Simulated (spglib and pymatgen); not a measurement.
A powder of Nd₂Sb is tetragonal.

Simulated powder pattern, Cu Kα, λ = 1.54184 Å (kinematic, ideal powder, no thermal factors, no anomalous dispersion; the 18 strongest lines at most, above 1 %, up to 2θ = 90°):

```json
[
 {"2θ (°)": "27.64", "I/Imax (%)": "13"},
 {"2θ (°)": "29.43", "I/Imax (%)": "100"},
 {"2θ (°)": "30.03", "I/Imax (%)": "39"},
 {"2θ (°)": "31.82", "I/Imax (%)": "32"},
 {"2θ (°)": "34.29", "I/Imax (%)": "84"},
 {"2θ (°)": "39.48", "I/Imax (%)": "58"},
 {"2θ (°)": "40.52", "I/Imax (%)": "10"},
 {"2θ (°)": "49.67", "I/Imax (%)": "12"},
 {"2θ (°)": "50.39", "I/Imax (%)": "37"},
 {"2θ (°)": "51.57", "I/Imax (%)": "16"},
 {"2θ (°)": "57.07", "I/Imax (%)": "20"},
 {"2θ (°)": "57.86", "I/Imax (%)": "7.2"},
 {"2θ (°)": "59.14", "I/Imax (%)": "7.5"},
 {"2θ (°)": "60.55", "I/Imax (%)": "13"},
 {"2θ (°)": "65.50", "I/Imax (%)": "20"},
 {"2θ (°)": "65.84", "I/Imax (%)": "16"},
 {"2θ (°)": "68.29", "I/Imax (%)": "22"},
 {"2θ (°)": "74.72", "I/Imax (%)": "14"}
]
```

Q: What lattice and cell parameters give these lines?

A: Centring I, a = b = 4.565 Å, c = 17.852 Å, α = β = γ = 90.00°. Lines: 27.64° (110), 29.43° (112), 30.03° (006), 31.82° (105), 34.29° (114), 39.48° (200), 40.52° (107), 49.67° (118), 50.39° (206), 51.57° (215), 57.07° (220), 57.86° (217), 59.14° (1 1 10), 60.55° (1 0 11), 65.50° (312), 65.84° (226), 68.29° (314), 74.72° (2 1 11). The structure behind the pattern has space group I4/mmm (No. 139); the lines alone need not fix it.

The structure is the DFT-relaxed one (GGA, GGA+U or r2SCAN) of Materials Project entry mp-12049. (spglib and pymatgen; tolerance 0.01 Å.)
